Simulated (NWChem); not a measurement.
# CH$_{4}$F$_{3}$NSi; SMILES N[Si](F)(F)CF

```xyz
10

N      1.6174     0.3680     0.0822
Si    -0.0531     0.4376    -0.1503
F     -0.4997     1.1356    -1.5417
F     -0.7790     1.3603     0.9610
C     -0.7204    -1.3174    -0.0524
F      0.2562    -2.1900    -0.5050
H      2.0844    -0.5169    -0.0805
H      2.2436     1.1623     0.0536
H     -1.6305    -1.4443    -0.6634
H     -0.9813    -1.5786     0.9880
```
Atoms are numbered in this order, from 1.

Computed with NWChem. Coordinates come from a PBE0/def2-SVP optimisation. Level: PBE0/def2-SVP with SMD (1 M gas to 1 M solution), gas-phase geometry. Reactions with the solvent are ignored.

**Question.** What does the run give for solvent toluene? Quantities: solvation free energy (kcal/mol); cavity-dispersion-structure term (kcal/mol); dipole in solution (D).

**Answer.** 
```json
{
 "solvation free energy (kcal/mol)": "-3.2",
 "cavity-dispersion-structure term (kcal/mol)": "1.1",
 "dipole in solution (D)": "1.60"
}
```
